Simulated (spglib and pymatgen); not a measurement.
KAlBr4 in P2/c

```cif
data_Al4Br16K4
_chemical_formula_sum 'K4 Al4 Br16'
_space_group_name_H-M_alt 'P2/c'
_space_group_IT_number 13
_space_group_name_Hall '-P 2yc'
_cell_length_a 8.67820
_cell_length_b 7.54788
_cell_length_c 13.32001
_cell_angle_alpha 90.000
_cell_angle_beta 105.183
_cell_angle_gamma 90.000
loop_
_atom_site_label
_atom_site_type_symbol
_atom_site_symmetry_multiplicity
_atom_site_Wyckoff_symbol
_atom_site_fract_x
_atom_site_fract_y
_atom_site_fract_z
_atom_site_occupancy
K1 K 2 e 0.00000 0.10337 0.75000 1
K2 K 2 f 0.50000 0.36305 0.25000 1
Al1 Al 4 g 0.28920 0.21500 0.54910 1
Br1 Br 4 g 0.20926 0.24606 0.36980 1
Br2 Br 4 g 0.15240 0.58304 0.12462 1
Br3 Br 4 g 0.55820 0.72811 0.10646 1
Br4 Br 4 g 0.22556 0.06663 0.09411 1
```

Task: Do the factor-group analysis of the Γ-point phonons.

Result: Point group 2/m, 24 atoms in the primitive cell, 72 modes. Γ = 17Ag + 19Bg + 17Au + 19Bu. Acoustic: Au + 2Bu. IR active: 16Au + 17Bu. Raman active: 17Ag + 19Bg. Silent: none. (Labels as in phonopy's character tables, standard setting.)

The structure is the DFT-relaxed one (GGA, GGA+U or r2SCAN) of Materials Project entry mp-1211750. By spglib and pymatgen, symprec 0.01 Å.
